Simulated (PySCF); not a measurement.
Constitutional and geometric isomers with formula C2H5B. Isolated molecules, 0 K electronic values unless said otherwise. One relaxed conformer stands for each flexible species; it need not be the lowest. Strings in code marks are SMILES.

These are PySCF with B3LYP-D3(BJ)/def2-TZVP values and carry that method's errors. B3LYP has the VWN-RPA correlation part, as in Gaussian. 

| species | HOMO (eV) | dipole moment (D) | HOMO–LUMO gap (eV) |
|---|---|---|---|
| `[H]/B=C/C` | -6.07 | 0.21 | [?] |
| `CB=C` | -5.97 | 1.72 | [?] |
| `BC=C` | -8.25 | – | 5.95 |
| `B1CC1` | -7.23 | 0.20 | 5.72 |

What belongs in the gaps?


- `[H]/B=C/C`, HOMO–LUMO gap (eV): 4.47
- `CB=C`, HOMO–LUMO gap (eV): 5.06
